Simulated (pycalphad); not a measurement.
An equivalent pycalphad script:

```python
from pycalphad import Database, equilibrium, calculate, variables as v
import numpy as np
db = Database('COST507.tdb')
comps = ['AL', 'SN', 'ZN', 'VA']
phases = ['BCT_A5', 'FCC_A1', 'HCP_ZN', 'LIQUID']
eq = equilibrium(db, comps, phases, {v.X('SN'): 0.008, v.X('ZN'): 0.0024, v.T: np.arange(1100, 349, -20), v.P: 101325, v.N: 1}, output=['HM', 'SM'])
```

Computed with pycalphad from the COST 507 light-alloy database (1999), at 1 atm. The data set is of 1999 and partly superseded. Amounts are mole fractions of atoms.

Results at three of the temperatures:

```
T = 1080.00 K, P = 101325 Pa, N = 1 mol of atoms
G = -49397 J/mol, H = 33652 J/mol, S = 76.90 J/(mol K)  (SER reference)
chemical potentials (J/mol): Al -48755, Sn -109564, Zn -113398
phase             fraction      x(Al)      x(Sn)      x(Zn)
LIQUID              1.0000     0.9896     0.0080     0.0024
```

```
T = 800.00 K, P = 101325 Pa, N = 1 mol of atoms
G = -30492 J/mol, H = 14049 J/mol, S = 55.68 J/(mol K)  (SER reference)
chemical potentials (J/mol): Al -30199, Sn -55122, Zn -69449
phase             fraction      x(Al)      x(Sn)      x(Zn)
FCC_A1              0.9901     0.9961     0.0015     0.0023
LIQUID              0.0099     0.3351     0.6569     0.0080
```

```
T = 380.00 K, P = 101325 Pa, N = 1 mol of atoms
G = -11114 J/mol, H = 2077 J/mol, S = 34.71 J/(mol K)  (SER reference)
chemical potentials (J/mol): Al -11017, Sn -19738, Zn -22306
phase             fraction      x(Al)      x(Sn)      x(Zn)
FCC_A1              0.9920     0.9976   8.01e-07     0.0024
BCT_A5              0.0080     0.0015     0.9981   0.000445
```

Changes of the phase set, refined by bisection:

| T (°C) | phases above | phases below |
|---|---|---|
| 654.3 | liquid | fcc + liquid |
| 227.5 | fcc + liquid | bct (Sn) + fcc |

FCC_A1 is fcc; BCT_A5 is bct (Sn).
